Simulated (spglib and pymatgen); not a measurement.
## PrBS3 structure problem

PrBS$_{3}$: orthorhombic, a = 7.6674 Å, b = 6.0290 Å, c = 8.9775 Å, α = 90.00°, β = 90.00°, γ = 90.00°.

Q: Give the spacings of the planes (-1 1 2) and (-2 0 3) and the angle between them.

A: d(-1 1 2) = 3.259 Å, d(-2 0 3) = 2.359 Å, angle between normals 33.5°; both lie in the zone [3 -1 2].

Q: Give the spacings of the planes (210) and (232) and the angle between them.

A: d(210) = 3.235 Å, d(232) = 1.655 Å, angle between normals 36.3°; both lie in the zone [1 -2 2].

Q: Compute d for (313) and (211) and their interplanar angle.

A: d(313) = 1.850 Å, d(211) = 3.043 Å, angle between normals 20.1°; both lie in the zone [-2 3 1].

Structure: Materials Project mp-862754, relaxed with DFT. By spglib and pymatgen, symprec 0.01 Å.
